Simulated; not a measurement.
# 4-layer 2H-HfCl2 (2H stacking) in a perpendicular field, part 3 of 3

Wanted: the out-of-plane response of the 4-layer 2H-HfCl2 (2H stacking). A positive field points along +c.

Plane-wave DFT, PBE-D3(BJ), built-in PAW (set soft_1); PAW set soft_1.

So far. Step 5 (Single point, field -0.1 V/Å): The dipole is -0.103 e·Å, and the gap 0.432 eV. Step 6 (Atoms held, field 0.2 V/Å): The dipole is 0.215 e·Å, and the gap 0.127 eV.

### 7. Single point, field 0.3 V/Å

Input file input.yaml:

```yaml
crystal:
  lattice:
    - [3.3163126055, 0.0, 0.0]
    - [-1.6581563028, 2.8720109633, 0.0]
    - [0.0, 0.0, 41.0262776394]
  atoms:
    - { symbol: Cl, position: [0.3333333333, 0.6666666667, 0.2193715959] }
    - { symbol: Hf, position: [0.0, 0.0, 0.2616862256] }
    - { symbol: Cl, position: [0.3333333333, 0.6666666667, 0.3038859595] }
    - { symbol: Cl, position: [0.0, 0.0, 0.3784326912] }
    - { symbol: Hf, position: [0.3333333333, 0.6666666667, 0.4205963356] }
    - { symbol: Cl, position: [0.0, 0.0, 0.4627567547] }
    - { symbol: Cl, position: [0.3333333333, 0.6666666667, 0.5372432453] }
    - { symbol: Hf, position: [0.0, 0.0, 0.5794036644] }
    - { symbol: Cl, position: [0.3333333333, 0.6666666667, 0.6215673088] }
    - { symbol: Cl, position: [0.0, 0.0, 0.6961140405] }
    - { symbol: Hf, position: [0.3333333333, 0.6666666667, 0.7383137744] }
    - { symbol: Cl, position: [0.0, 0.0, 0.7806284041] }
kpoints:
  mp_grid: { grid: [18, 18, 1] }
  band_path:
    path: [[0, 0, 0], [0.5, 0, 0], [0.33333333, 0.33333333, 0], [0, 0, 0]]
    npoints: 16
hamiltonian:
  xc: pbe
  dispersion: d3bj
  pseudopotentials: { kind: paw, paw: { folder: soft_1 } }
scf:
  occupations: { method: fermi_dirac, width: 0.02585 }
  convergence: { dr2_threshold: 1.0e-10 }
efield:
  axis: 3
  dipole_correction: true
  ramp_position: 0.9634
  ramp_width: 0.0731
  amplitude: 0.3
output:
  write_potential: true
  write_density: true
  volumetric_format: npy
```

Started as:

```bash
dft run input.yaml --threads 4 --pin off --max-ram 8192MiB --backend cpu --events-out ev --progress --plain --runs-dir out
```

Numbers of over 12 decimals in the logs are rounded to 6 here.

The log of the run:

```text
[...]
Crystal: 12 atoms, lattice volume = 390.754 Å³
Basis set: ecut = 420 eV, 7769 PW (Γ)
Bands: 96, of which v1, the nominal top of the filled ones, is band 80 counted from 1 (79 counted from 0)
Symmetry: 6 space group operations
k-points: 37 of 324 (time reversal used)
[...]
k-point 0: bands = [... 76 lower, 4.5501, 4.9674, 5.2733, 5.5975, 6.8468, 6.8468, 7.1659, 7.1659, ... 12 higher]
  k-point 1: bands = [... 76 lower, 4.5716, 4.9768, 5.2778, 5.5936, 6.7750, 6.8935, 7.1006, 7.2124, ... 12 higher]
  k-point 2: bands = [... 76 lower, 4.6140, 4.9850, 5.2769, 5.5731, 6.6271, 6.9791, 7.0377, 7.2681, ... 12 higher]
  k-point 36: bands = [... 76 lower, 5.4829, 5.7950, 6.0832, 6.3770, 7.7659, 8.1495, 8.1574, 8.4296, ... 12 higher]
[key lines of the parts left out:]
SCF converged after 17 iterations
Free energy (F): -71546.203575 eV
Fermi energy:    6.377719 eV
Dipole field:    D = 0.157612 V/Å  (p = 0.340354 e·Å, saw-weighted, corrected)
```

Elapsed: 62 s, on 4 threads of Intel Xeon Platinum 8488C (Sapphire Rapids), shared host; peak memory 2 GiB; 4.1 min of CPU time.

The dipole is 0.340 e·Å, and the gap 0.048 eV.

### 8. Response, atoms held

This step: plane-wave DFT, PBE-D3(BJ), built-in PAW (set soft_1); response to a field along the normal, atoms held; PAW set soft_1.

The dipoles give the slope, and the difference of two potentials shows where the field is screened.

This step gave:

```
equivalent conductor thickness p/(ε₀AE) : 19.62 Å
distance between the outer atoms        : 23.03 Å
```

Table of dipole of the cell by applied field:

| applied field (V/Å) | dipole of the cell (e·Å) |
| --- | --- |
| -0.100 | -0.103 |
| 0.000 | 0 |
| 0.100 | 0.103 |
| 0.200 | 0.215 |
| 0.300 | 0.340 |

Local field over the applied field, running mean. From the potentials at -0.1 and 0.1 V/Å; running mean over 2.8 Å. Local field over applied field against z:

z (Å), local field over applied field and a bar from the least value:
```
        5      0.997 ##############################
        6      0.974 #############################
        7      0.840 #########################
        8      0.545 ###############
        9      0.267 #####
       10      0.125 
       11      0.118 
       12      0.164 ##
       13      0.343 ########
       14      0.430 ###########
       15      0.342 ########
       16      0.163 ##
       17      0.114 
       18      0.121 
       19      0.249 #####
       20      0.407 ##########
       21      0.409 ##########
       22      0.254 #####
       23      0.122 
       24      0.114 
       25      0.160 ##
       26      0.338 ########
       27      0.430 ###########
       28      0.347 ########
       29      0.168 ##
       30      0.118 
       31      0.125 
       32      0.261 #####
       33      0.537 ##############
       34      0.833 ########################
       35      0.973 #############################
       36      0.996 ##############################
```

The induced electron density oscillates, so the rows of the table below give means over windows of 2 Å about each position, cut where the curve ends. Its maxima inside the range that stand out by 2 % of the span (Å: e/Å³ per V/Å): 8.1: 0.00367, 10.4: 8.6e-4, 11.7: 8.3e-4, 14.8: 0.00315, 17.0: 8.0e-4, 18.2: 8.4e-4, 21.2: 0.00317, 23.5: 7.9e-4, 24.8: 8.2e-4, 27.8: 0.00318, 30.1: 7.2e-4, 31.2: 9.1e-4. Its minima: 9.8: -9.1e-4, 11.0: -7.2e-4, 13.2: -0.00318, 16.2: -8.2e-4, 17.5: -7.9e-4, 19.8: -0.00317, 22.8: -8.4e-4, 24.1: -8.0e-4, 26.2: -0.00315, 29.3: -8.3e-4, 30.6: -8.6e-4, 32.9: -0.00367.

Electrons, planar mean, per unit field. The induced electron density by z; means over each step:

| z (Å) | induced electron density (e/Å³ per V/Å) |
| --- | --- |
| 6 | 1.8e-4 |
| 8 | 0.00225 |
| 10 | 1.8e-5 |
| 12 | -4.7e-4 |
| 14 | 9.1e-6 |
| 16 | 4.6e-4 |
| 18 | -1.6e-5 |
| 20 | -0.00120 |
| 22 | 0.00115 |
| 24 | 1.5e-4 |
| 26 | -0.00162 |
| 28 | 0.00162 |
| 30 | -2.0e-4 |
| 32 | -0.00114 |
| 34 | -0.00118 |
| 36 | -3.2e-5 |

The smaller of the gaps on the path and on the k-mesh, counted as 0 under 0.03 eV. The gap by applied field:

| applied field (V/Å) | gap (eV) |
| --- | --- |
| -0.100 | 0.432 |
| 0.000 | 0.775 |
| 0.100 | 0.432 |
| 0.200 | 0.127 |
| 0.300 | 0.0482 |

By hand: between -0.1 and 0.1 V/Å the dipole changes by 0.2065 e·Å, a slope of 1.033 e·Å²/V. A perfect conductor of thickness t has p = ε₀AEt, so t = 180.95 × 1.033 / 9.524 = 19.62 Å (e/ε₀ = 180.95 V·Å, A in Å²).

The induced dipole is that of a conductor 19.62 Å thick.

### 9. What came out

```json
{"gap without field": "0.775 eV", "ionisation energy, upper face": "3.67 eV", "electron affinity, upper face": "2.90 eV", "equivalent conductor thickness, atoms held": "19.6 Å"}
```

The induced dipole equals that of a perfect conductor 19.62 Å thick, while the outer atoms lie 23.03 Å apart; an out-of-plane ε follows only once a thickness t is chosen, by 1 − 1/ε = 19.62 Å / t. The gap goes from 0.77 eV to 0.05 eV at 0.3 V/Å. With the field reversed the gap is 0.43 eV at -0.1 V/Å. Semilocal functionals give gaps that are too small, and excitons are not included. Spin-orbit coupling is left out, which matters for the bands of elements this heavy.

[Logs are printed without paths, hosts, clocks, repeated set-up lines and the standing remarks that a program may print on its own settings, such as how far it seeks lower states.]

[Hosts, paths, dates, database ids (printed as entryN), source tags and the programs' standing remarks are cut or masked in the printed files.]

[Maps of the electrostatic potential energy from the program leave out the sawtooth potential of an applied field or a dipole correction, so their vacuum need not be flat; planar profiles and work functions include it.]
